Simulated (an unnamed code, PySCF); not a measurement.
Gas-phase reaction (SMILES): COB(OC)N(C)C + [H][H] (H2) → COBOC + CNC; hydrogen cleaves one B-N bond, a model of a ligand-exchange step.

Each molecule is optimised on its own at B3LYP-D3(BJ)/def2-TZVP (unnamed code), one conformer each, not searched for the lowest. Valence correlation only, unless marked. No spin-orbit coupling. No relativistic terms. Basis-set limits of correlation are two-point, X^-3; Hartree-Fock from the larger set. The bracket is a focal-point correction in the basis named. Thermal terms are rigid-rotor harmonic-oscillator values from B3LYP-D3(BJ) frequencies (unnamed code or PySCF) at 298.15 K and 1 atm. 1 Eh = 627.5095 kcal/mol.

| species | E, RI-MP2/CBS(cc-pVTZ,cc-pVQZ)+[CCSD(T)-MP2]/cc-pVTZ (unnamed code) (Eh) | E, PBE/def2-TZVPD (unnamed code) (Eh) | H - E (Eh) |
|---|---|---|---|
| COB(OC)N(C)C | -389.37510 | -389.45990 | 0.18473 |
| [H][H] (H2) | -1.17529 | -1.16589 | 0.01336 |
| COBOC | -255.52801 | -255.58189 | 0.10627 |
| CNC | -135.00022 | -135.02771 | 0.09743 |

Q: Work out ΔE and ΔH at 298.15 K at the first level, then ΔH at the second.

A: 
1. ΔE = [(-255.52801) + (-135.00022)] - [(-389.37510) + (-1.17529)] = 0.02216 Eh = 13.9 kcal/mol at RI-MP2/CBS(cc-pVTZ,cc-pVQZ)+[CCSD(T)-MP2]/cc-pVTZ.
2. The terms H - E add up to 0.00561 Eh, so ΔH = (0.02216 + (0.00561))×627.5095 = 17.4 kcal/mol.
3. At PBE/def2-TZVPD the same steps give ΔE = 10.2 and ΔH = 13.7 kcal/mol, a shift of -3.7 from the first level.
4. These values are not checked against measurement here, since the tables used lack a sound gas-phase enthalpy of formation for at least one species.
